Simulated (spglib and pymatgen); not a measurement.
WSCl₄ in P-1

Space group P-1 (No. 2); a = 6.2304 Å, b = 7.1752 Å, c = 8.3735 Å, α = 75.99°, β = 68.84°, γ = 85.18°

```
atom  site  symmetry       x       y       z
----  ----  --------  ------  ------  ------
W       2i         1  0.8596  0.2399  0.2162
S       2i         1  0.3059  0.0252  0.7048
Cl      2i         1  0.1238  0.6610  0.0741
Cl      2i         1  0.5601  0.4490  0.2824
Cl      2i         1  0.0782  0.7319  0.5376
Cl      2i         1  0.2397  0.1594  0.1051
```

Question: Decompose the zone-centre vibrations into irreducible representations and say which are IR or Raman active.

Answer: Point group -1, 12 atoms in the primitive cell, 36 modes. Γ = 18Ag + 18Au. Acoustic: 3Au. IR active: 15Au. Raman active: 18Ag. Silent: none. (Labels as in phonopy's character tables, standard setting.)

Coordinates from mp-1205307 of the Materials Project (computed, not measured). (spglib and pymatgen; tolerance 0.01 Å.)
